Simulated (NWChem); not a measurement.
System: CH$_{5}$FOSi$_{2}$; SMILES [SiH2]1O[Si@@H](F)C1

```xyz
10

F     -0.0915    -2.0810    -0.6257
Si     0.0206    -0.8774     0.4385
C      1.3510     0.3992     0.0172
Si    -0.1582     1.5375    -0.2278
O     -1.1943     0.2570     0.2105
H     -0.0153    -1.4990     1.7818
H      2.0229     0.6735     0.8365
H      1.9422     0.1802    -0.8770
H     -0.4066     2.0125    -1.6130
H     -0.2658     2.6784     0.7173
```
Atoms are numbered in this order, from 1.

Computed with NWChem. Pople sets run with spherical d functions. STO-3G and 3-21G are far too small for this property and stand as cheap habits. Coordinates come from a B3LYP/6-31G* (spherical d) optimisation. GIAO values for the isolated, static molecule; σ is the absolute isotropic shielding, δ = σ(reference) − σ with the isolated reference molecule computed at the same levels (19F: trichlorofluoromethane, 1H: tetramethylsilane, 17O: water, 29Si: tetramethylsilane).

```json
[
 {"level": "B3LYP/6-31G*", "δ F1 (ppm)": "-125.9", "δ Si4 (ppm)": "17.6", "δ O5 (ppm)": "110.7", "δ H6 (ppm)": "5.75", "δ H7 (ppm)": "1.07", "δ H8 (ppm)": "1.10", "δ H9 (ppm)": "5.73", "relative time": "10"},
 {"level": "PBE/pcSseg-1", "δ F1 (ppm)": "-153.1", "δ Si4 (ppm)": "1.1", "δ O5 (ppm)": "150.0", "δ H6 (ppm)": "5.79", "δ H7 (ppm)": "1.34", "δ H8 (ppm)": "1.41", "δ H9 (ppm)": "5.80", "relative time": "10"},
 {"level": "Hartree-Fock/STO-3G", "δ F1 (ppm)": "-182.3", "δ Si4 (ppm)": "3.5", "δ O5 (ppm)": "-139.9", "δ H6 (ppm)": "2.68", "δ H7 (ppm)": "0.14", "δ H8 (ppm)": "0.14", "δ H9 (ppm)": "2.47", "relative time": "1"},
 {"level": "LDA (Slater exchange, VWN5)/pcSseg-1", "δ F1 (ppm)": "-150.2", "δ Si4 (ppm)": "8.6", "δ O5 (ppm)": "163.6", "δ H6 (ppm)": "6.04", "δ H7 (ppm)": "1.47", "δ H8 (ppm)": "1.53", "δ H9 (ppm)": "6.07", "relative time": "10"},
 {"level": "B3LYP/6-311G**", "δ F1 (ppm)": "-153.6", "δ Si4 (ppm)": "-1.1", "δ O5 (ppm)": "144.4", "δ H6 (ppm)": "5.57", "δ H7 (ppm)": "1.10", "δ H8 (ppm)": "1.19", "δ H9 (ppm)": "5.69", "relative time": "20"}
]
```

The last column is a rough cost ratio, cheapest run = 1.
